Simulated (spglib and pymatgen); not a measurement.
# BaLaB$_{12}$ in P4/mmm

Space group P4/mmm (No. 123); a = b = 4.2077 Å, c = 8.4289 Å, α = β = γ = 90.00°

| atom | site | symmetry | x | y | z |
|---|---|---|---|---|---|
| Ba | 1a | 4/mmm | 0.0000 | 0.0000 | 0.0000 |
| La | 1b | 4/mmm | 0.0000 | 0.0000 | 0.5000 |
| B | 8t | .m. | 0.2024 | 0.5000 | 0.2542 |
| B | 2h | 4mm | 0.5000 | 0.5000 | 0.4011 |
| B | 2h | 4mm | 0.5000 | 0.5000 | 0.1038 |

Task: Generate every atomic position in the conventional cell.

Result: 14 atoms, in fractional coordinates:

```json
[
 {"atom": "Ba", "x": "0.0000", "y": "0.0000", "z": "0.0000"},
 {"atom": "La", "x": "0.0000", "y": "0.0000", "z": "0.5000"},
 {"atom": "B", "x": "0.2024", "y": "0.5000", "z": "0.2542"},
 {"atom": "B", "x": "0.2024", "y": "0.5000", "z": "0.7458"},
 {"atom": "B", "x": "0.5000", "y": "0.2024", "z": "0.2542"},
 {"atom": "B", "x": "0.5000", "y": "0.2024", "z": "0.7458"},
 {"atom": "B", "x": "0.5000", "y": "0.7976", "z": "0.2542"},
 {"atom": "B", "x": "0.5000", "y": "0.7976", "z": "0.7458"},
 {"atom": "B", "x": "0.7976", "y": "0.5000", "z": "0.2542"},
 {"atom": "B", "x": "0.7976", "y": "0.5000", "z": "0.7458"},
 {"atom": "B", "x": "0.5000", "y": "0.5000", "z": "0.4011"},
 {"atom": "B", "x": "0.5000", "y": "0.5000", "z": "0.5989"},
 {"atom": "B", "x": "0.5000", "y": "0.5000", "z": "0.1038"},
 {"atom": "B", "x": "0.5000", "y": "0.5000", "z": "0.8962"}
]
```

Structure: Materials Project mp-1227841, relaxed with DFT. Analysis: spglib and pymatgen, 0.01 Å.
